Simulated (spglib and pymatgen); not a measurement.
Space group P-1 (No. 2); a = 7.4809 Å, b = 7.4824 Å, c = 13.0897 Å, α = 79.07°, β = 84.55°, γ = 60.12°

| atom | site | symmetry | x | y | z |
|---|---|---|---|---|---|
| Dy | 2i | 1 | 0.1681 | 0.4378 | 0.1920 |
| Dy | 2i | 1 | 0.4987 | 0.7676 | 0.1921 |
| Al | 2i | 1 | 0.8337 | 0.4817 | 0.0548 |
| Al | 2i | 1 | 0.8326 | 0.0207 | 0.4389 |
| Al | 2i | 1 | 0.1667 | 0.3532 | 0.4411 |
| Al | 2i | 1 | 0.1655 | 0.6177 | 0.6701 |
| Al | 2i | 1 | 0.5067 | 0.0560 | 0.3297 |
| Al | 2i | 1 | 0.1597 | 0.7303 | 0.3311 |
| Al | 2i | 1 | 0.5000 | 0.1481 | 0.0549 |
| Al | 2i | 1 | 0.1671 | 0.8179 | 0.0456 |
| Al | 2i | 1 | 0.4995 | 0.3140 | 0.5589 |
| Al | 2i | 1 | 0.1639 | 0.1015 | 0.8166 |
| Al | 2i | 1 | 0.6312 | 0.3073 | 0.1847 |
| Al | 2i | 1 | 0.0412 | 0.1031 | 0.1838 |
| Pt | 2i | 1 | 0.4921 | 0.3875 | 0.3614 |
| Pt | 2i | 1 | 0.1716 | 0.1716 | 0.0001 |
| Pt | 2i | 1 | 0.1667 | 0.2953 | 0.6386 |
| Pt | 2i | 1 | 0.1746 | 0.0458 | 0.3627 |
| Pt | 1e | -1 | 0.5000 | 0.5000 | 0.0000 |

Question: Which lines does a powder of this crystal give with Mo Kα radiation (λ = 0.71073 Å)?

Answer: Simulated powder pattern, Mo Kα, λ = 0.71073 Å (kinematic, ideal powder, no thermal factors, no anomalous dispersion; the 30 strongest lines at most, above 1 %, up to 2θ = 45°):

```
2θ (°)  d (Å)  I/Imax (%)                 hkl
------  -----  ----------  ------------------
9.52    4.284          36               (003)
10.93   3.731          37            (1 -1 0)
10.95   3.723          73         (121)+(210)
13.16   3.100          38            (1 -1 2)
13.19   3.094          77      (2 1 -2)+(123)
13.81   2.957          84   (1 2 -2)+(-1 1 3)
13.81   2.955          42               (213)
15.89   2.570          29               (005)
15.97   2.559          20   (1 2 -3)+(-1 1 4)
15.97   2.558          10               (214)
17.57   2.327          15            (1 -1 4)
17.59   2.324          15            (2 1 -4)
17.60   2.323          15               (125)
18.92   2.162         100         (300)+(031)
18.95   2.158          50               (331)
19.10   2.142          16               (006)
20.18   2.028          14            (1 -1 5)
20.21   2.026          14            (2 1 -5)
20.21   2.025          14               (126)
21.12   1.939          15      (-1 1 6)+(216)
21.22   1.930          13      (-3 0 3)+(034)
23.14   1.772         9.9      (2 4 -1)+(236)
23.47   1.747          12            (2 -2 2)
23.52   1.743          24      (4 2 -2)+(244)
24.81   1.654          14      (-3 0 5)+(036)
27.02   1.521          15      (-3 0 6)+(037)
29.88   1.379          14      (219)+(-1 1 9)
30.33   1.358          17   (1 5 -1)+(-4 1 3)
38.37   1.081          16         (600)+(062)
40.63   1.024          12  (-4 1 9)+(-1 4 10)
```

Coordinates from mp-1212875 of the Materials Project (computed, not measured). Analysis: spglib and pymatgen, 0.01 Å.
